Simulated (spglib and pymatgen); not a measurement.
```cif
data_Pb4Se16Yb8
_chemical_formula_sum 'Yb8 Pb4 Se16'
_space_group_name_H-M_alt 'Pnma'
_space_group_IT_number 62
_space_group_name_Hall '-P 2ac 2n'
_cell_length_a 12.29131
_cell_length_b 4.35947
_cell_length_c 15.65177
_cell_angle_alpha 90.000
_cell_angle_beta 90.000
_cell_angle_gamma 90.000
loop_
_atom_site_label
_atom_site_type_symbol
_atom_site_symmetry_multiplicity
_atom_site_Wyckoff_symbol
_atom_site_fract_x
_atom_site_fract_y
_atom_site_fract_z
_atom_site_occupancy
Yb1 Yb 4 c 0.49157 0.25000 0.36978 1
Yb2 Yb 4 c 0.14087 0.75000 0.40818 1
Pb1 Pb 4 c 0.31460 0.25000 0.18930 1
Se1 Se 4 c 0.15765 0.25000 0.82424 1
Se2 Se 4 c 0.18751 0.25000 0.54094 1
Se3 Se 4 c 0.04371 0.25000 0.31738 1
Se4 Se 4 c 0.11619 0.75000 0.04519 1
```

Problem. List the strongest reflections for Cu Kα1 radiation (λ = 1.54056 Å).

Solution. Simulated powder pattern, Cu Kα1, λ = 1.54056 Å (kinematic, ideal powder, no thermal factors, no anomalous dispersion; the 30 strongest lines at most, above 1 %, up to 2θ = 90°):

| 2θ (°) | I/Imax (%) | hkl |
|---|---|---|
| 21.14 | 30 | (011) |
| 22.33 | 46 | (203) |
| 22.41 | 66 | (301) |
| 22.71 | 22 | (004) |
| 24.50 | 23 | (302) |
| 25.02 | 37 | (210) |
| 25.67 | 16 | (211) |
| 26.62 | 40 | (013) |
| 26.99 | 17 | (204) |
| 27.61 | 100 | (113) |
| 27.66 | 15 | (303) |
| 29.60 | 30 | (401) |
| 30.40 | 34 | (213) |
| 31.55 | 37 | (114) |
| 32.06 | 29 | (312)+(205) |
| 35.14 | 21 | (106) |
| 35.27 | 41 | (015) |
| 36.19 | 46 | (411) |
| 37.58 | 20 | (412) |
| 37.87 | 59 | (314) |
| 39.80 | 36 | (413) |
| 40.95 | 43 | (116) |
| 41.39 | 64 | (020) |
| 44.17 | 19 | (600) |
| 45.77 | 29 | (513) |
| 47.57 | 19 | (321) |
| 48.42 | 17 | (514) |
| 50.43 | 21 | (407) |
| 67.22 | 18 | (427)+(232) |
| 69.90 | 16 | (1 1 11) |

Structure: Materials Project mp-1193937, relaxed with DFT. Worked out with spglib and pymatgen to 0.01 Å.
